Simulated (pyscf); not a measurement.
A first-order saddle from PySCF, ωB97X-D3(BJ)/def2-SVP:

```xyz
11

Si    -1.7117     0.7519     0.2812
O     -0.1675     0.5866     0.9497
Sn     1.6996     0.1593     0.1487
H     -2.0966    -0.5195    -0.3898
H     -2.6380     1.0616     1.3992
H     -1.6959     1.8552    -0.7172
H      2.1627    -1.3719     0.6897
H      1.1606     0.1051    -1.4800
H      2.6982     1.4937     0.4195
Br     1.3051     0.5308     3.3467
H      0.1860     0.6272     2.1080
```
Charge 0, spin multiplicity 1.

Surface: singlet, charge 0. Lowest wavenumbers (cm⁻¹): 447i, 13, 48, 74, 147.

Question: What reaction is this the transition state of?

Answer: `[SiH3][O][SnH3]` + `[BrH]` ⇌ `[OH][SiH3]` + `[Br][SnH3]`, a four-centre exchange read from left to right: O–Sn, Br–H broken and H–O, Br–Sn formed. At ωB97M-D3(BJ)/def2-TZVP it lies -0.7 kcal/mol from the left side and +16.1 kcal/mol from the right (each side as separated species at their lowest minima found). On the reactant side the descent ends in a complex, 6.4 kcal/mol under the separated species and 3.5 kcal/mol under the saddle at ωB97X-D3(BJ)/def2-TZVP. On the product side the descent ends in a complex (not fully relaxed), 5.3 kcal/mol under the separated species and 21.6 kcal/mol under the saddle at ωB97X-D3(BJ)/def2-TZVP. At ωB97M-D3(BJ) the saddle lies under the separated reactants, which points to a path from their complex (located at ωB97X-D3(BJ) alone). At ωB97X-D3(BJ)/def2-TZVP the barrier from the zero used here is -2.9 kcal/mol. This is the saddle that the search found; another between the same sides may lie lower. Elements up to Kr have no core potential and no relativistic terms here. Elements past Kr carry the def2 core potentials, without spin-orbit coupling.
